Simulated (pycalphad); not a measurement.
All values are pycalphad results on the COST 507 light-alloy database (1999) (1 atm), not direct measurements. No gas phase is included, though pure Zn would boil below 1450 K. The data set is of 1999 and partly superseded.

Q: How does the equilibrium phase assembly of Sn-3.399Zn-52.28Al (wt.%) change on cooling from 1450 K to 370 K?

A: 
```json
[
 {"T (K)": "869.3", "phases above": "LIQUID", "phases below": "FCC_A1 + LIQUID"},
 {"T (K)": "490.6", "phases above": "FCC_A1 + LIQUID", "phases below": "BCT_A5 + FCC_A1 + LIQUID"},
 {"T (K)": "485.7", "phases above": "BCT_A5 + FCC_A1 + LIQUID", "phases below": "BCT_A5 + FCC_A1"},
 {"T (K)": "399.0", "phases above": "BCT_A5 + FCC_A1", "phases below": "BCT_A5 + FCC_A1 + HCP_ZN"}
]
```
Changes were sought between steps of 40 K, so a narrower field can be missed.

FCC_A1 is fcc; HCP_ZN is hcp (Zn); BCT_A5 is bct (Sn).
